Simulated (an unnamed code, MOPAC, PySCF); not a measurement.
Breaking a bond: CB (cation, charge +1), lowest triplet found (which spin is the ground state isn't settled by this scan).

- UKS-B3LYP/6-31G* = unrestricted B3LYP/6-31G*, spherical d in PySCF 2.14.0
- MRCISD+Q = FIC MRCISD+Q on CASSCF(6,8)/aug-cc-pVDZ, frozen core (unnamed code)
- AM1, unrestricted, heats of formation (MOPAC)

Energies are in eV, each relative to the lowest point of its own curve between 1.25 and 1.71 Å, where full CI is lowest.

| R / Å | UKS-B3LYP/6-31G* | MRCISD+Q | AM1 |
|---|---|---|---|
| 1.16 | 3.233 | 3.812 | 3.394 |
| 1.25 | [?] | 1.794 | 1.828 |
| 1.32 | 0.602 | 0.868 | 0.972 |
| 1.39 | 0.175 | 0.332 | [?] |
| 1.47 | 0.000 | 0.051 | 0.079 |
| 1.53 | 0.001 | 0.000 | 0.000 |
| 1.58 | [?] | [?] | 0.014 |
| 1.62 | 0.078 | 0.087 | [?] |
| 1.67 | 0.140 | 0.188 | 0.151 |
| 1.71 | 0.192 | [?] | 0.235 |

Q: Some entries are withheld; supply them.

A: 
- 1.25, UKS-B3LYP/6-31G*: 1.402
- 1.39, AM1: 0.410
- 1.58, UKS-B3LYP/6-31G*: 0.036
- 1.58, MRCISD+Q: 0.029
- 1.62, AM1: 0.062
- 1.71, MRCISD+Q: 0.286

The scan ran from 1.16 to 5.49 Å; beyond the distances shown full CI changes its symmetry label. The unrestricted determinant behind UKS-B3LYP/6-31G* is spin-contaminated at 1.16 to 1.71 Å (<S²> up to 2.7, against 2.00 for a pure triplet).
